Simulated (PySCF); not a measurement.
Br$_{4}$Ge, singlet, at a GFN2-xTB geometry. Base run: TPSS/pcseg-1 (PySCF).

Input for PySCF:
```python
from pyscf import gto, scf, dft

mol = gto.Mole()
mol.atom = '''
    Br    2.02535694   -0.86834349    0.82053862
    Ge    0.00000000    0.00000000   -0.00000000
    Br   -1.12672042   -1.66192741   -1.22387628
    Br   -1.34295025    0.69271028    1.80166919
    Br    0.44431373    1.83756062   -1.39833153
'''
mol.basis = 'pcseg-1'
mol.verbose = 5
mol.build()

mf = dft.RKS(mol)
mf.xc = 'tpss'
mf.kernel()
```

The base run was repeated with changes; each row names its change, and settings that it needs were set with it.

| change | ΔE vs base (mEh) | fitting functions |
|---|---|---|
| base | 0.000 | - |
| auxbasis = even-tempered beta=2.0 | -0.238 | 1573 |
| auxbasis = even-tempered beta=3.0 | -106.2 | 1030 |
| auxbasis = cc-pvqz-jkfit | -0.138 | 1090 |
| auxbasis = def2-svp-ri | ___ | ___ |
| auxbasis = autoaux | -0.102 | 1538 |
| auxbasis = def2-tzvp-ri | -45916.6 | 795 |
| auxbasis = def2-universal-jfit | ___ | ___ |
| auxbasis = cc-pvtz-ri | ___ | ___ |
| auxbasis = cc-pvtz-jkfit | -0.158 | 1035 |

Problem. What belongs in the gaps?

Solution. 
- auxbasis = def2-svp-ri, ΔE vs base (mEh): -45920.2
- auxbasis = def2-svp-ri, fitting functions: 635
- auxbasis = def2-universal-jfit, ΔE vs base (mEh): -0.759
- auxbasis = def2-universal-jfit, fitting functions: 290
- auxbasis = cc-pvtz-ri, ΔE vs base (mEh): -48025.7
- auxbasis = cc-pvtz-ri, fitting functions: 830

A fitting set is made for a task (jfit for Coulomb, jkfit for Coulomb and exchange, ri for correlation) and for a family of orbital bases.
